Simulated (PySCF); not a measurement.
Positional isomers: butadiene amino+boryl. Isolated molecules, 0 K electronic values unless said otherwise. One relaxed conformer stands for each flexible species; it need not be the lowest. Strings in code marks are SMILES.

The numbers are results of PBE-D3(BJ)/def2-TZVP // PBE0-D4/def2-TZVP run with PySCF, not measurements. Delta-SCF ions had no search for a lower state. Excitations are Tamm–Dancoff values on a coarser integration grid. The basis has no diffuse functions, so Rydberg states are missing or too high.

```tsv
species	vertical ionisation energy (Delta-SCF) (eV)	brightest of the four lowest singlets (TDA) (eV)	T1 excitation (TDA) (eV)
`C(=C)(C(=C)N)B`	___	–	2.02
`BC(=C)/C=C\N`	7.58	4.78	1.77
`B/C(C=C)=C/N`	___	___	___
`C(=C/N)(/B)C=C`	7.61	5.15	2.20
`B/C=C/C(=C)N`	8.31	5.20	2.07
`N/C=C/C=C/B`	7.78	4.57	2.41
```

What belongs in the gaps?


- `C(=C)(C(=C)N)B`, vertical ionisation energy (Delta-SCF) (eV): 8.08
- `B/C(C=C)=C/N`, vertical ionisation energy (Delta-SCF) (eV): 7.89
- `B/C(C=C)=C/N`, brightest of the four lowest singlets (TDA) (eV): 5.16
- `B/C(C=C)=C/N`, T1 excitation (TDA) (eV): 2.87
